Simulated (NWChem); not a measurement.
```json
[
 {"": "A", "SMILES": "N[SiH2]C[SiH3]", "formula": "CH9NSi2", "geometry optimised at": "B3LYP/6-31G* (spherical d)"},
 {"": "B", "SMILES": "SC(C)C", "formula": "C3H8S", "geometry optimised at": "PBE0/def2-SVP"},
 {"": "C", "SMILES": "O=P(O)(O)O", "formula": "H3PO4", "geometry optimised at": "PBE0/def2-SVP"},
 {"": "D", "SMILES": "[CH3][Be][OH]", "formula": "CH4BeO", "geometry optimised at": "PBE0/def2-SVP"}
]
```

### Question
Rank by vertical ionisation energy (ΔSCF), lowest first, as NWChem gives it at B3LYP/6-31+G*. Flexible species stand in one conformer each, which need not be the lowest.

### Answer
B (9.11 eV), A (9.44 eV), D (11.06 eV), C (11.43 eV)
